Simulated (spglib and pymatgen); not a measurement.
```
CELL_PARAMETERS angstrom
      5.78875     0.00000     0.00000
     -2.89438     5.01320     0.00000
      0.00000     0.00000     4.77569
ATOMIC_POSITIONS crystal
  Mg 0.66667 0.33333 0.25000
  Mg 0.33333 0.66667 0.75000
  Au 0.16789 0.33578 0.25000
  Au 0.83211 0.66422 0.75000
  Au 0.83211 0.16789 0.75000
  Au 0.16789 0.83211 0.25000
  Au 0.66422 0.83211 0.25000
  Au 0.33578 0.16789 0.75000
```

Task: Give the reciprocal lattice vectors (with 2π) and the volume of the Brillouin zone.

Result: rows in 1/Å:
```
1.0854  0.6267  0.0000
0.0000  1.2533  0.0000
0.0000  0.0000  1.3157
```

Zone volume 1.790 Å⁻³.

Task: How many irreducible k-points remain of a Γ-centred 7×7×7 mesh, with time reversal?

Result: 32 of 343.

Task: Which high-symmetry points and path would a band plot use?

Result: Several could match; the one computed here: the path of Hinuma et al. (seekpath, lattice type hP2): Γ–M, M–K, K–Γ, Γ–A, A–L, L–H, H–A, L–M, H–K.

```csv
point,k1,k2,k3
Γ,0.0000,0.0000,0.0000
M,0.5000,0.0000,0.0000
K,0.3333,0.3333,0.0000
A,0.0000,0.0000,0.5000
L,0.5000,0.0000,0.5000
H,0.3333,0.3333,0.5000
```

Structure: Materials Project mp-864935, relaxed with DFT. (spglib and pymatgen; tolerance 0.01 Å.)
